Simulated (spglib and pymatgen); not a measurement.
A powder of Lu2Mn12P7 is hexagonal.

Simulated powder pattern, Cu Kα, λ = 1.54184 Å (kinematic, ideal powder, no thermal factors, no anomalous dispersion; the 18 strongest lines at most, above 1 %, up to 2θ = 90°):

```csv
2θ (°),I/Imax (%)
10.77,12
18.71,8.8
27.12,16
28.75,11
32.70,11
33.15,7.9
37.94,16
38.34,100
39.55,9.1
41.48,6.5
47.26,14
50.90,15
50.94,20
55.04,9.3
65.21,6.5
65.51,9.4
74.88,12
87.38,8.8
```

Task: What lattice and cell parameters give these lines?

Result: Centring P, a = b = 9.486 Å, c = 3.588 Å, α = β = 90.00°, γ = 120.00°. Lines: 10.77° (1 0 -1 0), 18.71° (1 1 -2 0), 27.12° (1 0 -1 1), 28.75° (1 2 -3 0)+(2 1 -3 0), 32.70° (3 0 -3 0), 33.15° (2 0 -2 1), 37.94° (2 2 -4 0), 38.34° (1 2 -3 1)+(2 1 -3 1), 39.55° (1 3 -4 0)+(3 1 -4 0), 41.48° (3 0 -3 1), 47.26° (1 3 -4 1)+(3 1 -4 1), 50.90° (0002), 50.94° (4 1 -5 0)+(1 4 -5 0), 55.04° (2 3 -5 1)+(3 2 -5 1), 65.21° (2 2 -4 2), 65.51° (4 2 -6 1)+(2 4 -6 1), 74.88° (4 1 -5 2)+(1 4 -5 2), 87.38° (1 2 -3 3)+(2 1 -3 3). The structure behind the pattern has space group P-6 (No. 174); the lines alone need not fix it.

Structure: Materials Project mp-865350, relaxed with DFT. Worked out with spglib and pymatgen to 0.01 Å.
